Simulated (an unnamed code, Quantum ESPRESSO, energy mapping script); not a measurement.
**VBr2O: energy mapping under LDA+U (3.52 eV), QE, GBRV**

Aim: the exchange couplings of VBr2O from the energies of a few collinear orders, and the ordering temperature that they give.

Program: Quantum ESPRESSO 7.5. Level of theory: LDA with U = 3.52 eV on V d, ortho-atomic projectors; plane waves, U on orthogonalised atomic orbitals unless named otherwise, collinear spin, no spin–orbit coupling. Results are calculated unless marked as measured.

### 1. Starting point

It takes space group P-1 (No. 2, triclinic). The conventional cell has a = 3.604 Å, b = 3.667 Å, c = 7.033 Å, α = 75.12°, β = 75.70°, γ = 89.98°. Nearest to V lie 2 O at 1.80 Å and 4 Br at 2.55 Å. Br has 2 V at 2.55 Å nearest. Nearest to O lie 2 V at 1.80 Å. Farther neighbours and most contacts between anions are not listed.

Coordinates:

```cif
data_structure
_symmetry_space_group_name_H-M 'P-1'
_symmetry_Int_Tables_number 2
_cell_length_a 3.6039
_cell_length_b 3.6672
_cell_length_c 7.0327
_cell_angle_alpha 75.121
_cell_angle_beta 75.697
_cell_angle_gamma 89.985
_cell_volume 86.85
loop_
_atom_site_label
_atom_site_type_symbol
_atom_site_symmetry_multiplicity
_atom_site_Wyckoff_symbol
_atom_site_fract_x
_atom_site_fract_y
_atom_site_fract_z
_atom_site_occupancy
V1 V 1 a 0.00000 0.00000 0.00000 1
Br1 Br 2 i 0.86998 0.36732 0.26933 1
O1 O 1 d 0.50000 0.00000 0.00000 1
```

The cell comes from a database of computed structures, and need not be the one that the compound takes in experiment.

The U corrects the self-interaction that lets semilocal functionals spread d and f electrons too far. Its value here is typed, not computed. These runs use Quantum ESPRESSO.

### 2. Order 1: parallel, cell A of 8 atoms

Each cell gets its own parallel run on the same mesh, so that most of the mesh error cancels in the differences.

The potential files are GBRV's for LDA; pw.x takes the functional from them.

The input, pw.in:

```
&control
  calculation = 'scf'
  prefix = 'pw'
  outdir = './tmp/'
  pseudo_dir = './pseudo/'
  verbosity = 'low'
/
&system
  ibrav = 0
  nat = 8
  ntyp = 3
  ecutwfc = 45
  ecutrho = 360
  nbnd = 48
  occupations = 'smearing'
  smearing = 'fd'
  degauss = 0.00367493
  nspin = 2
  starting_magnetization(1) = 0.1538
/
&electrons
  conv_thr = 2.0e-08
  electron_maxstep = 120
  mixing_beta = 0.3
  mixing_mode = 'plain'
/
ATOMIC_SPECIES
  V 50.9415 V.upf
  Br 79.9040 Br.upf
  O 15.9990 O.upf
CELL_PARAMETERS angstrom
  -3.60296176 3.66722019 0.00000000
  3.60490368 3.66722019 0.00000000
  -1.73639396 1.86188095 -6.57120626
ATOMIC_POSITIONS crystal
  V 0.00000000 0.00000000 0.00000000
  V 0.50000000 0.50000000 0.00000000
  Br 0.88333268 0.75331010 0.73067338
  Br 0.38333269 0.25331011 0.73067338
  Br 0.61666732 0.74668990 0.26932662
  Br 0.11666731 0.24668989 0.26932662
  O 0.75000000 0.25000000 0.00000000
  O 0.25000000 0.75000000 0.00000000
K_POINTS automatic
  5 4 3 0 0 0
HUBBARD {ortho-atomic}
U V-3d 3.52
```

Command:

```
$ OMP_NUM_THREADS=1 mpirun -n 4 pw.x -nk 4 -in pw.in > pw.out
```

Log:

```text
Program PWSCF v.7.5 starts
[...]
unit-cell volume          =    1172.1558 (a.u.)^3
     number of atoms/cell      =            8
[...]
number of electrons       =        66.00
     number of Kohn-Sham states=           48
     kinetic-energy cutoff     =      45.0000  Ry
     charge density cutoff     =     360.0000  Ry
     scf convergence threshold =      2.0E-08
[...]
Exchange-correlation= SLA  PZ   NOGX NOGC
[...]
Hubbard projectors: ortho-atomic
     Hubbard parameters of DFT+U (Dudarev formulation) in eV:
[...]
atomic species   magnetization
[...]
2 Sym. Ops., with inversion, found
[...]
number of k points=    31  Fermi-Dirac smearing, width (Ry)=  0.0037
[...]
Number of occupied Hubbard levels =    6.0000
     Atomic wfc used for Hubbard projectors are orthogonalized
[...]
iteration #  1     ecut=    45.00 Ry     beta= 0.30
[...]
Number of occupied Hubbard levels =    5.4549
[...]
total energy              =    -540.49573097 Ry
     estimated scf accuracy    <       1.86693793 Ry
     total magnetization       =     2.00 Bohr mag/cell
     absolute magnetization    =     3.97 Bohr mag/cell
     iteration #  2     ecut=    45.00 Ry     beta= 0.30
[...]
total energy              =    -540.81429242 Ry
     estimated scf accuracy    <       0.95217446 Ry
     total magnetization       =     2.14 Bohr mag/cell
     absolute magnetization    =     5.12 Bohr mag/cell
     iteration #  3     ecut=    45.00 Ry     beta= 0.30
[...]
total energy              =    -540.97389382 Ry
     estimated scf accuracy    <       0.29704565 Ry
     total magnetization       =     2.00 Bohr mag/cell
     absolute magnetization    =     3.55 Bohr mag/cell
     iteration #  4     ecut=    45.00 Ry     beta= 0.30
[...]
total energy              =    -540.99805895 Ry
     estimated scf accuracy    <       0.06616362 Ry
     total magnetization       =     2.00 Bohr mag/cell
     absolute magnetization    =     3.89 Bohr mag/cell
     iteration #  5     ecut=    45.00 Ry     beta= 0.30
[...]
total energy              =    -540.99560656 Ry
     estimated scf accuracy    <       0.10620980 Ry
     total magnetization       =     2.04 Bohr mag/cell
     absolute magnetization    =     4.13 Bohr mag/cell
     iteration #  6     ecut=    45.00 Ry     beta= 0.30
[...]
total energy              =    -541.00950766 Ry
     estimated scf accuracy    <       0.00646172 Ry
     total magnetization       =     2.00 Bohr mag/cell
     absolute magnetization    =     3.65 Bohr mag/cell
     iteration #  7     ecut=    45.00 Ry     beta= 0.30
[...]
total energy              =    -541.01048143 Ry
     estimated scf accuracy    <       0.00111408 Ry
     total magnetization       =     2.00 Bohr mag/cell
     absolute magnetization    =     3.63 Bohr mag/cell
     iteration #  8     ecut=    45.00 Ry     beta= 0.30
[...]
total energy              =    -541.01043796 Ry
     estimated scf accuracy    <       0.00344884 Ry
     total magnetization       =     2.00 Bohr mag/cell
     absolute magnetization    =     3.46 Bohr mag/cell
     iteration #  9     ecut=    45.00 Ry     beta= 0.30
[...]
total energy              =    -541.01066764 Ry
     estimated scf accuracy    <       0.00035492 Ry
     total magnetization       =     2.00 Bohr mag/cell
     absolute magnetization    =     3.45 Bohr mag/cell
     iteration # 10     ecut=    45.00 Ry     beta= 0.30
[...]
total energy              =    -541.01074918 Ry
     estimated scf accuracy    <       0.00011720 Ry
     total magnetization       =     2.00 Bohr mag/cell
     absolute magnetization    =     3.42 Bohr mag/cell
     iteration # 11     ecut=    45.00 Ry     beta= 0.30
[...]
total energy              =    -541.01084705 Ry
     estimated scf accuracy    <       0.00003854 Ry
     total magnetization       =     2.00 Bohr mag/cell
     absolute magnetization    =     3.33 Bohr mag/cell
     iteration # 12     ecut=    45.00 Ry     beta= 0.30
[...]
total energy              =    -541.01086510 Ry
     estimated scf accuracy    <       0.00000892 Ry
     total magnetization       =     2.00 Bohr mag/cell
     absolute magnetization    =     3.29 Bohr mag/cell
     iteration # 13     ecut=    45.00 Ry     beta= 0.30
[...]
total energy              =    -541.01087104 Ry
     estimated scf accuracy    <       0.00000228 Ry
     total magnetization       =     2.00 Bohr mag/cell
     absolute magnetization    =     3.27 Bohr mag/cell
     iteration # 14     ecut=    45.00 Ry     beta= 0.30
[...]
total energy              =    -541.01087167 Ry
     estimated scf accuracy    <       0.00000084 Ry
[...]
occupation matrix ns (before diag.):
       0.840  0.000 -0.000  0.265 -0.000
       0.000  0.308 -0.000  0.000 -0.000
      -0.000 -0.000  0.369  0.000  0.000
       0.265  0.000  0.000  0.534 -0.000
[...]
SPIN  2
     eigenvalues:
[...]
eigenvectors (columns):
[...]
occupation matrix ns (before diag.):
[...]
------------------------ ATOM    2 ------------------------
     Tr[ns(  2)] (up, down, total) =   2.36042  1.03443  3.39485
     Atomic magnetic moment for atom   2 =   1.32599
     SPIN  1
     eigenvalues:
[...]
eigenvectors (columns):
[...]
occupation matrix ns (before diag.):
[...]
SPIN  2
     eigenvalues:
[...]
eigenvectors (columns):
[...]
occupation matrix ns (before diag.):
       0.119 -0.000 -0.000 -0.114  0.000
      -0.000  0.192 -0.000 -0.000 -0.000
      -0.000 -0.000  0.270  0.000  0.000
      -0.114 -0.000  0.000  0.259  0.000
       0.000 -0.000  0.000  0.000  0.195
     Number of occupied Hubbard levels =    6.7897
 ------ SPIN UP ------------
          k = 0.0000 0.0000 0.0000 (  5973 PWs)   bands (ev):
   -60.8005 -60.7990 -35.2151 -35.1600 -34.8304 -34.8255 -34.8181 -34.8144
   -13.3752 -12.2004 -10.1592  -9.7479  -9.5282  -9.4290  -2.1221  -0.5521
    -0.4812   0.1006   0.4525   1.2240   1.3086   1.4876   1.5930   1.6140
     1.6636   1.9537   2.1886   2.2724   2.6623   3.0167   3.1062   3.6601
     3.6938   4.1450   4.5699   5.3125   6.3512   6.4093   6.6033   6.9245
     6.9933   8.3081  10.2565  10.7936  11.4436  12.3184  13.1738  13.2329
          k = 0.0000 0.0000-0.2608 (  5980 PWs)   bands (ev):
   -60.8005 -60.7990 -35.2151 -35.1600 -34.8304 -34.8255 -34.8181 -34.8144
   -13.3734 -12.2004 -10.0677  -9.8603  -9.5284  -9.4288  -2.1221  -0.5504
    -0.1083   0.0936   0.4522   1.2454   1.2977   1.4389   1.5278   1.5910
     1.6652   1.9527   2.1519   2.3587   2.6736   2.9168   3.0270   3.2105
[...]
k = 0.1783 0.1752 0.0025 (  5996 PWs)   bands (ev):
[...]
k = 0.1783 0.1752-0.2583 (  5992 PWs)   bands (ev):
[...]
k = 0.1783 0.1752 0.2633 (  5971 PWs)   bands (ev):
[...]
k =-0.3566-0.3504-0.0050 (  5976 PWs)   bands (ev):
[...]
k =-0.3566-0.3504-0.2658 (  5972 PWs)   bands (ev):
[...]
k =-0.1426 0.1402 0.0774 (  5990 PWs)   bands (ev):
[...]
k =-0.1426 0.1402-0.1834 (  5969 PWs)   bands (ev):
[...]
[... cut ...]
[...]
k =-0.3566-0.3504-0.0050 (  5976 PWs)   bands (ev):
[...]
k =-0.3566-0.3504-0.2658 (  5972 PWs)   bands (ev):
[...]
k =-0.1426 0.1402 0.0774 (  5990 PWs)   bands (ev):
[...]
k =-0.1426 0.1402-0.1834 (  5969 PWs)   bands (ev):
[...]
k =-0.1426 0.1402 0.3382 (  5980 PWs)   bands (ev):
[...]
k = 0.0357 0.3154 0.0799 (  5984 PWs)   bands (ev):
[...]
k = 0.0357 0.3154-0.1808 (  5996 PWs)   bands (ev):
[...]
k = 0.0357 0.3154 0.3407 (  5970 PWs)   bands (ev):
[...]
k =-0.4993-0.2101 0.0724 (  5958 PWs)   bands (ev):
[...]
k =-0.4993-0.2101-0.1884 (  5970 PWs)   bands (ev):
[...]
k =-0.4993-0.2101 0.3332 (  5974 PWs)   bands (ev):
[...]
k =-0.3210-0.0350 0.0749 (  5980 PWs)   bands (ev):
[...]
k =-0.3210-0.0350-0.1859 (  5973 PWs)   bands (ev):
[...]
k =-0.3210-0.0350 0.3357 (  5972 PWs)   bands (ev):
[...]
k =-0.2853 0.2805 0.1549 (  5971 PWs)   bands (ev):
[...]
k =-0.2853 0.2805-0.1059 (  5975 PWs)   bands (ev):
[...]
k =-0.2853 0.2805 0.4156 (  5971 PWs)   bands (ev):
[...]
k =-0.1070 0.4556 0.1574 (  5971 PWs)   bands (ev):
[...]
k =-0.1070 0.4556-0.1034 (  5973 PWs)   bands (ev):
[...]
k =-0.1070 0.4556 0.4182 (  5976 PWs)   bands (ev):
[...]
k =-0.6419-0.0699 0.1498 (  5966 PWs)   bands (ev):
[...]
k =-0.6419-0.0699-0.1110 (  5962 PWs)   bands (ev):
[...]
k =-0.6419-0.0699 0.4106 (  5976 PWs)   bands (ev):
[...]
k =-0.4636 0.1053 0.1523 (  5959 PWs)   bands (ev):
[...]
k =-0.4636 0.1053-0.1085 (  5957 PWs)   bands (ev):
[...]
k =-0.4636 0.1053 0.4131 (  5963 PWs)   bands (ev):
[...]
-13.1675 -12.7853  -9.9190  -9.8109  -9.7361  -9.6242  -1.1654   0.0734
     0.2245   0.2452   0.3651   0.5131   0.8013   1.1030   1.8605   1.8811
     2.1298   2.1880   2.2747   2.2830   2.8692   3.4646   3.5186   3.7723
     6.4139   6.4841   6.6796   7.2695   7.2809   7.4086   7.4613   7.5696
     8.1435   9.0934  11.9059  11.9335  12.0396  13.0597  13.3537  13.3762
     the Fermi energy is     4.3422 ev
!    total energy              =    -541.01087193 Ry
     estimated scf accuracy    <       0.00000001 Ry
     smearing contrib. (-TS)   =      -0.00004226 Ry
     internal energy E=F+TS    =    -541.01082967 Ry
     The total energy is F=E-TS. E is the sum of the following terms:
     one-electron contribution =    -346.45211462 Ry
     hartree contribution      =     194.13671112 Ry
     xc contribution           =    -156.10154535 Ry
     ewald contribution        =    -233.02903831 Ry
     Hubbard energy            =       0.43515748 Ry
     total magnetization       =     2.00 Bohr mag/cell
     absolute magnetization    =     3.27 Bohr mag/cell
     convergence has been achieved in  16 iterations
=------------------------------------------------------------------------------=
   JOB DONE.
=------------------------------------------------------------------------------=
```

It took 2.7 min on 4 MPI ranks of Arm Neoverse V1, shared host; peak memory 1.3 GiB.

Spin moment in the sphere by atom:

| atom | spin moment in the sphere (μB) |
| --- | --- |
| V1 | 0.902 |
| V2 | 0.902 |
| Br3 | -0.061 |
| Br4 | -0.061 |
| Br5 | -0.061 |
| Br6 | -0.061 |
| O7 | -0.136 |
| O8 | -0.136 |

The run ends ferromagnetic.

### 3. Compensated +− start in cell A (8 atoms)

This order reverses 2 of the 2 neighbours at 3.60 Å, 2 of the 2 neighbours at 3.67 Å and 0 of the 4 neighbours at 5.14 Å, counted for an average magnetic atom.

Changes to pw.in since step 2:

```diff
@@ -10,6 +10,6 @@
   nat = 8
-  ntyp = 3
+  ntyp = 4
   ecutwfc = 45
   ecutrho = 360
-  nbnd = 48
+  nbnd = 46
   occupations = 'smearing'
@@ -19,2 +19,3 @@
   starting_magnetization(1) = 0.1538
+  starting_magnetization(2) = -0.1538
 /
@@ -27,3 +28,4 @@
 ATOMIC_SPECIES
-  V 50.9415 V.upf
+  V1 50.9415 V.upf
+  V2 50.9415 V.upf
   Br 79.9040 Br.upf
@@ -35,4 +37,4 @@
 ATOMIC_POSITIONS crystal
-  V 0.00000000 0.00000000 0.00000000
-  V 0.50000000 0.50000000 0.00000000
+  V1 0.00000000 0.00000000 0.00000000
+  V2 0.50000000 0.50000000 0.00000000
   Br 0.88333268 0.75331010 0.73067338
@@ -46,2 +48,3 @@
 HUBBARD {ortho-atomic}
-U V-3d 3.52
+U V1-3d 3.52
+U V2-3d 3.52
```

Log:

```text
[banner, memory and clock lines left out]
Program PWSCF v.7.5 starts
[...]
unit-cell volume          =    1172.1558 (a.u.)^3
     number of atoms/cell      =            8
[...]
number of electrons       =        66.00
     number of Kohn-Sham states=           46
     kinetic-energy cutoff     =      45.0000  Ry
     charge density cutoff     =     360.0000  Ry
     scf convergence threshold =      2.0E-08
[...]
Exchange-correlation= SLA  PZ   NOGX NOGC
[...]
Hubbard projectors: ortho-atomic
     Hubbard parameters of DFT+U (Dudarev formulation) in eV:
[...]
atomic species   magnetization
[...]
2 Sym. Ops., with inversion, found
[...]
number of k points=    31  Fermi-Dirac smearing, width (Ry)=  0.0037
[...]
Number of occupied Hubbard levels =    6.0000
     Atomic wfc used for Hubbard projectors are orthogonalized
[...]
iteration #  1     ecut=    45.00 Ry     beta= 0.30
[...]
Number of occupied Hubbard levels =    5.4782
[...]
total energy              =    -540.55360193 Ry
     estimated scf accuracy    <       1.83202809 Ry
     total magnetization       =    -0.00 Bohr mag/cell
     absolute magnetization    =     3.36 Bohr mag/cell
     iteration #  2     ecut=    45.00 Ry     beta= 0.30
[...]
total energy              =    -540.90002288 Ry
     estimated scf accuracy    <       0.52199517 Ry
     total magnetization       =     0.00 Bohr mag/cell
     absolute magnetization    =     3.56 Bohr mag/cell
     iteration #  3     ecut=    45.00 Ry     beta= 0.30
[...]
total energy              =    -540.98476226 Ry
     estimated scf accuracy    <       0.17777839 Ry
     total magnetization       =    -0.00 Bohr mag/cell
     absolute magnetization    =     2.98 Bohr mag/cell
[...]
total energy              =    -541.00906784 Ry
[...]
iteration # 13     ecut=    45.00 Ry     beta= 0.30
[...]
total energy              =    -541.00906795 Ry
     estimated scf accuracy    <       0.00000003 Ry
     total magnetization       =     0.00 Bohr mag/cell
     absolute magnetization    =     2.63 Bohr mag/cell
     iteration # 14     ecut=    45.00 Ry     beta= 0.30
[...]
Magnetic moment per site  (integrated on atomic sphere of radius R)
     atom   1 (R=0.145)  charge=  9.1510  magn=  0.8352
     atom   2 (R=0.145)  charge=  9.1510  magn= -0.8352
[...]
k =-0.1426 0.1402 0.0774 (  5990 PWs)   bands (ev):
[...]
k =-0.1426 0.1402-0.1834 (  5969 PWs)   bands (ev):
[...]
k =-0.1426 0.1402 0.3382 (  5980 PWs)   bands (ev):
[...]
[... cut ...]
[...]
k = 0.1783 0.1752 0.2633 (  5971 PWs)   bands (ev):
[...]
k =-0.3566-0.3504-0.0050 (  5976 PWs)   bands (ev):
[...]
k =-0.3566-0.3504-0.2658 (  5972 PWs)   bands (ev):
[...]
k =-0.1426 0.1402 0.0774 (  5990 PWs)   bands (ev):
[...]
k =-0.1426 0.1402-0.1834 (  5969 PWs)   bands (ev):
[...]
k = 0.0357 0.3154 0.0799 (  5984 PWs)   bands (ev):
[...]
k = 0.0357 0.3154-0.1808 (  5996 PWs)   bands (ev):
[...]
k = 0.0357 0.3154 0.3407 (  5970 PWs)   bands (ev):
[...]
k =-0.4993-0.2101 0.0724 (  5958 PWs)   bands (ev):
[...]
k =-0.4993-0.2101-0.1884 (  5970 PWs)   bands (ev):
[...]
k =-0.4993-0.2101 0.3332 (  5974 PWs)   bands (ev):
[...]
k =-0.3210-0.0350 0.0749 (  5980 PWs)   bands (ev):
[...]
k =-0.3210-0.0350-0.1859 (  5973 PWs)   bands (ev):
[...]
k =-0.3210-0.0350 0.3357 (  5972 PWs)   bands (ev):
[...]
k =-0.2853 0.2805-0.1059 (  5975 PWs)   bands (ev):
[...]
k =-0.1070 0.4556-0.1034 (  5973 PWs)   bands (ev):
[...]
k =-0.6419-0.0699 0.1498 (  5966 PWs)   bands (ev):
[...]
k =-0.6419-0.0699-0.1110 (  5962 PWs)   bands (ev):
[...]
k =-0.6419-0.0699 0.4106 (  5976 PWs)   bands (ev):
[...]
k =-0.4636 0.1053 0.1523 (  5959 PWs)   bands (ev):
[...]
k =-0.4636 0.1053-0.1085 (  5957 PWs)   bands (ev):
[...]
7.6264   8.4395  12.0168  12.2919  12.5466  12.8178
          k =-0.4636 0.1053 0.4131 (  5963 PWs)   bands (ev):
[...]
2.0478   2.1121   2.2504   2.2640   2.4865   3.1070   3.5045   3.5515
     3.8384   5.7133   5.7788   6.5579   6.8177   6.9877   7.0505   7.4169
     7.7093   8.7911  11.8431  11.8864  11.9704  13.0337
     the Fermi energy is     4.5679 ev
!    total energy              =    -541.00906797 Ry
     estimated scf accuracy    <          4.1E-09 Ry
     smearing contrib. (-TS)   =      -0.00000088 Ry
     internal energy E=F+TS    =    -541.00906709 Ry
     The total energy is F=E-TS. E is the sum of the following terms:
     one-electron contribution =    -346.37465398 Ry
     hartree contribution      =     194.04362510 Ry
     xc contribution           =    -156.08606316 Ry
     ewald contribution        =    -233.02903831 Ry
     Hubbard energy            =       0.43706325 Ry
     total magnetization       =    -0.00 Bohr mag/cell
     absolute magnetization    =     2.63 Bohr mag/cell
     convergence has been achieved in  14 iterations
```

Wall time 2.3 min (4 MPI ranks); peak memory 1.3 GiB; 9.2 min of CPU time.

Spin moment in the sphere by atom:

| atom | spin moment in the sphere (μB) |
| --- | --- |
| V1 | 0.835 |
| V2 | -0.835 |
| Br3 | 0.000 |
| Br4 | 0.000 |
| Br5 | 0.000 |
| Br6 | 0.000 |
| O7 | 0.000 |
| O8 | 0.000 |

The run ends antiferromagnetic, 12.13 meV a magnetic atom above the parallel order of its cell, a difference that unlike orbital or electronic states can set, not exchange alone.

### 4. Order 3: parallel, cell B of 8 atoms

A new cell needs its own zero of energy.

This run holds the same structure in another cell (a 5.141 → 3.604 Å, b 5.142 → 7.047 Å, c 7.047 → 7.334 Å, α 89.1 → 105.3°, β 68.8 → 90.0°, γ 89.0 → 104.3°).

The input, pw.in:

```
&control
  calculation = 'scf'
  prefix = 'pw'
  outdir = './tmp/'
  pseudo_dir = './pseudo/'
  verbosity = 'low'
/
&system
  ibrav = 0
  nat = 8
  ntyp = 3
  ecutwfc = 45
  ecutrho = 360
  nbnd = 48
  occupations = 'smearing'
  smearing = 'fd'
  degauss = 0.00367493
  nspin = 2
  starting_magnetization(1) = 0.1538
/
&electrons
  conv_thr = 2.0e-08
  electron_maxstep = 120
  mixing_beta = 0.3
  mixing_mode = 'plain'
/
ATOMIC_SPECIES
  V 50.9415 V.upf
  Br 79.9040 Br.upf
  O 15.9990 O.upf
CELL_PARAMETERS angstrom
  -3.60393272 0.00000000 0.00000000
  1.73639396 -1.86188095 6.57120626
  0.00194192 7.33444038 0.00000000
ATOMIC_POSITIONS crystal
  V 0.00000000 0.00000000 0.00000000
  V 0.00000000 0.00000000 0.50000000
  Br 0.13002258 0.26932662 0.31832140
  Br 0.13002258 0.26932662 0.81832140
  Br 0.86997742 0.73067338 0.68167860
  Br 0.86997742 0.73067338 0.18167860
  O 0.50000000 0.00000000 0.00000000
  O 0.50000000 0.00000000 0.50000000
K_POINTS automatic
  6 3 3 0 0 0
HUBBARD {ortho-atomic}
U V-3d 3.52
```

Log:

```text
[banner, memory and clock lines left out]
Program PWSCF v.7.5 starts
[...]
unit-cell volume          =    1172.1558 (a.u.)^3
     number of atoms/cell      =            8
[...]
number of electrons       =        66.00
     number of Kohn-Sham states=           48
     kinetic-energy cutoff     =      45.0000  Ry
     charge density cutoff     =     360.0000  Ry
[...]
The total energy is F=E-TS. E is the sum of the following terms:
     one-electron contribution =    -346.45809760 Ry
     hartree contribution      =     194.14337772 Ry
     xc contribution           =    -156.10227060 Ry
     ewald contribution        =    -233.02903830 Ry
     Hubbard energy            =       0.43516637 Ry
     total magnetization       =     2.00 Bohr mag/cell
     absolute magnetization    =     3.28 Bohr mag/cell
     convergence has been achieved in  18 iterations
[key lines of the parts left out:]
!    total energy              =    -541.01099141 Ry
the Fermi energy is     4.3113 ev
```

Elapsed: 2.4 min, on 4 MPI ranks; peak memory 1.3 GiB.

The run ends ferromagnetic. For each magnetic atom its energy differs from the parallel run of the first cell by -0.52 meV, an error that one common reference would have brought in.

(Continued in part 2 of 2.)

[Logs and program files are shortened in this print: banners, set-up blocks, solver, clock and traceback lines can be left out without a mark of their own.]

[Logs are printed without paths, hosts, clocks, repeated set-up lines and the standing remarks that a program may print on its own settings, such as how far it seeks lower states.]

[Hosts, paths, dates, database ids (printed as entryN), source tags and the programs' standing remarks are cut or masked in the printed files.]

[Where a cell is said to come from a database of computed structures, the database is the Materials Project.]
